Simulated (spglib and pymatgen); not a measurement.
```cif
data_Al9BaMn2O20PbSr
_chemical_formula_sum 'Ba1 Sr1 Mn2 Al9 Pb1 O20'
_space_group_name_H-M_alt 'P1'
_space_group_IT_number 1
_space_group_name_Hall 'P 1'
_cell_length_a 4.96536
_cell_length_b 9.56313
_cell_length_c 9.68265
_cell_angle_alpha 99.979
_cell_angle_beta 104.483
_cell_angle_gamma 104.838
loop_
_atom_site_label
_atom_site_type_symbol
_atom_site_symmetry_multiplicity
_atom_site_Wyckoff_symbol
_atom_site_fract_x
_atom_site_fract_y
_atom_site_fract_z
_atom_site_occupancy
Ba1 Ba 1 a 0.00220 0.99540 0.99920 1
Sr1 Sr 1 a 0.00740 0.28440 0.72790 1
Mn1 Mn 1 a 0.49180 0.49770 0.49450 1
Mn2 Mn 1 a 0.14000 0.63690 0.63390 1
Al1 Al 1 a 0.61940 0.99200 0.28840 1
Al2 Al 1 a 0.35910 0.71320 0.01640 1
Al3 Al 1 a 0.37840 0.01460 0.71320 1
Al4 Al 1 a 0.65900 0.28510 0.99120 1
Al5 Al 1 a 0.24870 0.15210 0.42870 1
Al6 Al 1 a 0.68960 0.57310 0.85040 1
Al7 Al 1 a 0.74690 0.85410 0.57310 1
Al8 Al 1 a 0.32630 0.42320 0.15580 1
Al9 Al 1 a 0.85400 0.36210 0.36130 1
Pb1 Pb 1 a 0.96020 0.72140 0.27690 1
O1 O 1 a 0.26260 0.12630 0.60300 1
O2 O 1 a 0.55850 0.39560 0.87490 1
O3 O 1 a 0.74100 0.87960 0.39890 1
O4 O 1 a 0.46920 0.59940 0.12800 1
O5 O 1 a 0.44920 0.69220 0.54750 1
O6 O 1 a 0.19360 0.44260 0.30970 1
O7 O 1 a 0.55250 0.30960 0.45070 1
O8 O 1 a 0.78950 0.54860 0.68430 1
O9 O 1 a 0.71390 0.99980 0.69700 1
O10 O 1 a 0.02670 0.30050 0.00830 1
O11 O 1 a 0.28630 0.01250 0.29950 1
O12 O 1 a 0.99320 0.69900 0.98970 1
O13 O 1 a 0.09570 0.83720 0.66100 1
O14 O 1 a 0.59970 0.32990 0.16670 1
O15 O 1 a 0.89850 0.17040 0.34420 1
O16 O 1 a 0.41990 0.66270 0.84550 1
O17 O 1 a 0.79000 0.55350 0.41270 1
O18 O 1 a 0.16240 0.43630 0.56120 1
O19 O 1 a 0.44590 0.10120 0.89760 1
O20 O 1 a 0.56870 0.89780 0.10880 1
```

Problem. Which lines does a powder of this crystal give with neutron radiation (λ = 1.5401 Å)?

Solution. Simulated powder pattern, neutron, λ = 1.5401 Å (kinematic, ideal powder, no thermal factors, coherent scattering alone; the 30 strongest lines at most, above 1 %, up to 2θ = 90°):

```
2θ (°)  I/Imax (%)                hkl
------  ----------  -----------------
24.12           33     (0 -2 2)+(012)
29.49           34              (111)
29.73           37           (-1 2 2)
31.04           23           (1 -2 2)
36.54           31           (0 -3 3)
36.84           34              (121)
36.95           37           (-1 2 3)
37.50           21           (-2 0 1)
38.19          100           (2 -2 0)
38.44           46           (-1 0 4)
38.70           52           (1 3 -1)
40.53           49              (103)
40.80           32           (-1 1 4)
40.99           36              (130)
41.20           43           (-1 4 1)
43.55           51     (0 -3 4)+(014)
43.79           43           (0 -4 3)
46.84           25           (1 3 -4)
50.39           27           (-1 1 5)
50.74           23              (140)
57.93           21           (1 -6 1)
65.59           50     (044)+(0 -6 4)
69.22           23  (1 -7 2)+(2 -6 3)
72.94           34     (007)+(2 -1 5)
72.96           23           (3 -2 3)
73.95           22           (-3 6 1)
74.14           35              (070)
74.90           25  (2 4 -6)+(3 -1 3)
76.90           24     (017)+(2 3 -7)
77.99           32     (224)+(-4 1 3)
```

Coordinates from mp-1227545 of the Materials Project (computed, not measured). Worked out with spglib and pymatgen to 0.01 Å.
